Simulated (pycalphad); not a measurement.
Source of the numbers: pycalphad with the COST 507 light-alloy database (1999); pressure 1 atm. The database dates from 1999; later assessments differ in places, in temperatures and in the compounds included. Amounts are mole fractions of atoms.

Give the equilibrium state of Cu-30Al (at.%) at 977 °C.


```
T = 1250.00 K, P = 101325 Pa, N = 1 mol of atoms
G = -82844 J/mol, H = 12309 J/mol, S = 76.12 J/(mol K)  (SER reference)
chemical potentials (J/mol): Cu -76130, Al -98508
phase             fraction      x(Cu)      x(Al)
BCC_A2              0.6255     0.7085     0.2915
GAMMA_H             0.3745     0.6859     0.3141
```

Give the equilibrium state of Cu-30Al (at.%) at 627 °C.

GAMMA_D83, fraction 0.865, with 31.0 Al at.%; BCC_A2, fraction 0.135, with 23.9 Al at.%.

Database names, with the compositions (at.%) that they take in these runs: GAMMA_H: Cu 69 Al 31; GAMMA_D83: Cu 69 Al 31. BCC_A2 is bcc.
